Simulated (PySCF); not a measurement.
Gas-phase reaction: 2 HSiNH2 → NH3 + SiH3 + SiN

Energies from PySCF (xtb for GFN2), thermal terms from the rigid-rotor harmonic-oscillator model, ideal gas at 1 bar. † marks an energy on the PBE0/def2-TZVP geometry and frequencies; other levels use their own. Open shells (unrestricted): SiH3 (multiplicity 2), SiN (multiplicity 2); the rest are closed-shell singlets. GFN2 has no spin-polarisation term. B3LYP is the form with VWN-RPA correlation. HSiNH2: computed as isolated molecules; such fragments, hydroxides, amides, oligomers or adducts are transient or little studied in the gas.

```tsv
level	ΔH°(298 K), kJ
B3LYP/def2-TZVP†	?
BLYP/def2-TZVP†	375
GFN2-xTB	?
M06-2X/def2-TZVP†	?
PBE/def2-TZVP†	394
PBE0/def2-TZVP	413
ωB97X-V/def2-TZVP†	433
```

**Question.** Complete the blanks.

**Answer.** 
- B3LYP/def2-TZVP†, ΔH°(298 K), kJ: 401
- GFN2-xTB, ΔH°(298 K), kJ: 283
- M06-2X/def2-TZVP†, ΔH°(298 K), kJ: 434
